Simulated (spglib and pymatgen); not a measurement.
```cif
data_Ho4N4
_chemical_formula_sum 'Ho4 N4'
_space_group_name_H-M_alt 'Fm-3m'
_space_group_IT_number 225
_space_group_name_Hall '-F 4 2 3'
_cell_length_a 4.85521
_cell_length_b 4.85521
_cell_length_c 4.85521
_cell_angle_alpha 90.000
_cell_angle_beta 90.000
_cell_angle_gamma 90.000
loop_
_atom_site_label
_atom_site_type_symbol
_atom_site_symmetry_multiplicity
_atom_site_Wyckoff_symbol
_atom_site_fract_x
_atom_site_fract_y
_atom_site_fract_z
_atom_site_occupancy
Ho1 Ho 4 a 0.00000 0.00000 0.00000 1
N1 N 4 b 0.50000 0.50000 0.50000 1
```

Problem. Do the factor-group analysis of the Γ-point phonons.

Solution. Point group m-3m, 2 atoms in the primitive cell, 6 modes. Γ = 2T1u. Acoustic: T1u. IR active: T1u. Raman active: none. Silent: none. (Labels as in phonopy's character tables, standard setting.)

Problem. Can this crystal be polar, piezoelectric or chiral, and how many independent tensor components has it?

Solution. 
| Property | Value |
|---|---|
| Point group | m-3m |
| Centre of inversion | yes |
| Chiral (Sohncke) group | no |
| Spontaneous polarisation | forbidden |
| Dielectric tensor | 1 independent; non-zero ε11, ε22, ε33 |
| Piezoelectric tensor | all zero |
| Elastic tensor | 3 independent; non-zero C11, C12, C13, C22, C23, C33, C44, C55, C66 |

(Cartesian frame: a along x, b in the xy plane; Voigt indices.)

The structure is the DFT-relaxed one (GGA, GGA+U or r2SCAN) of Materials Project entry mp-883. Worked out with spglib and pymatgen to 0.01 Å.
